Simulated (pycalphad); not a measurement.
An equivalent pycalphad script:

```python
from pycalphad import Database, equilibrium, calculate, variables as v
import numpy as np
db = Database('COST507.tdb')
comps = ['ZR', 'AL', 'VA']
phases = ['AL2ZR', 'AL2ZR3', 'AL3ZR', 'AL3ZR2', 'AL3ZR5', 'AL4ZR5', 'ALZR', 'ALZR2', 'ALZR3', 'BCC_A2', 'FCC_A1', 'HCP_A3', 'LIQUID', 'OMEGA']
eq = equilibrium(db, comps, phases, {v.X('AL'): 0.0105, v.T: np.arange(2300, 499, -75), v.P: 101325, v.N: 1}, output=['HM', 'SM'])
```

Source of the numbers: pycalphad with the COST 507 light-alloy database (1999); pressure 1 atm. The data set is of 1999 and partly superseded. Phase fractions are per mole of atoms. Diffusion is slow at the low end, where real alloys seldom reach equilibrium.

Results at three of the temperatures:

```
T = 2225.00 K, P = 101325 Pa, N = 1 mol of atoms
G = -167554 J/mol, H = 84285 J/mol, S = 113.19 J/(mol K)  (SER reference)
chemical potentials (J/mol): Zr -166477, Al -269002
phase             fraction      x(Zr)      x(Al)
LIQUID              1.0000     0.9895     0.0105
```

```
T = 1400.00 K, P = 101325 Pa, N = 1 mol of atoms
G = -87285 J/mol, H = 36015 J/mol, S = 88.07 J/(mol K)  (SER reference)
chemical potentials (J/mol): Zr -86397, Al -170892
phase             fraction      x(Zr)      x(Al)
BCC_A2              1.0000     0.9895     0.0105
```

```
T = 1175.00 K, P = 101325 Pa, N = 1 mol of atoms
G = -68018 J/mol, H = 29591 J/mol, S = 83.07 J/(mol K)  (SER reference)
chemical potentials (J/mol): Zr -67122, Al -152507
phase             fraction      x(Zr)      x(Al)
BCC_A2              1.0000     0.9895     0.0105
```

Changes of the phase set, refined by bisection:

```json
[
 {"T (°C)": "1841.5", "phases above": "LIQUID", "phases below": "BCC_A2 + LIQUID"},
 {"T (°C)": "1809.7", "phases above": "BCC_A2 + LIQUID", "phases below": "BCC_A2"},
 {"T (°C)": "873.1", "phases above": "BCC_A2", "phases below": "BCC_A2 + HCP_A3"},
 {"T (°C)": "872.2", "phases above": "BCC_A2 + HCP_A3", "phases below": "HCP_A3"},
 {"T (°C)": "259.5", "phases above": "HCP_A3", "phases below": "ALZR3 + HCP_A3"}
]
```

Database names, with the compositions (at.%) that they take in these runs: ALZR3: Zr 75 Al 25. BCC_A2 is bcc; HCP_A3 is hcp.
